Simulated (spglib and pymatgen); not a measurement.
Space group P2₁/c (No. 14); a = 7.4223 Å, b = 11.2569 Å, c = 8.4157 Å, α = γ = 90.00°, β = 117.83°

| atom | site | symmetry | x | y | z |
|---|---|---|---|---|---|
| B | 4e | 1 | 0.3224 | 0.3666 | 0.2318 |
| B | 4e | 1 | 0.5158 | 0.1328 | 0.2517 |
| Se | 4e | 1 | 0.2543 | 0.5353 | 0.2230 |
| Se | 4e | 1 | 0.5764 | 0.3022 | 0.2588 |
| Se | 4e | 1 | 0.2573 | 0.0780 | 0.2236 |
| Se | 4e | 1 | 0.1043 | 0.2640 | 0.2103 |

Generate every atomic position in the conventional cell.

24 atoms, in fractional coordinates:

```tsv
atom	x	y	z
B	0.3224	0.1334	0.7318
B	0.3224	0.3666	0.2318
B	0.6776	0.6334	0.7682
B	0.6776	0.8666	0.2682
B	0.4842	0.6328	0.2483
B	0.4842	0.8672	0.7483
B	0.5158	0.1328	0.2517
B	0.5158	0.3672	0.7517
Se	0.2543	0.5353	0.2230
Se	0.2543	0.9647	0.7230
Se	0.7457	0.0353	0.2770
Se	0.7457	0.4647	0.7770
Se	0.4236	0.6978	0.7412
Se	0.4236	0.8022	0.2412
Se	0.5764	0.1978	0.7588
Se	0.5764	0.3022	0.2588
Se	0.2573	0.0780	0.2236
Se	0.2573	0.4220	0.7236
Se	0.7427	0.5780	0.2764
Se	0.7427	0.9220	0.7764
Se	0.1043	0.2360	0.7103
Se	0.1043	0.2640	0.2103
Se	0.8957	0.7360	0.7897
Se	0.8957	0.7640	0.2897
```

The structure is the DFT-relaxed one (GGA, GGA+U or r2SCAN) of Materials Project entry mp-1214789. Analysis: spglib and pymatgen, 0.01 Å.
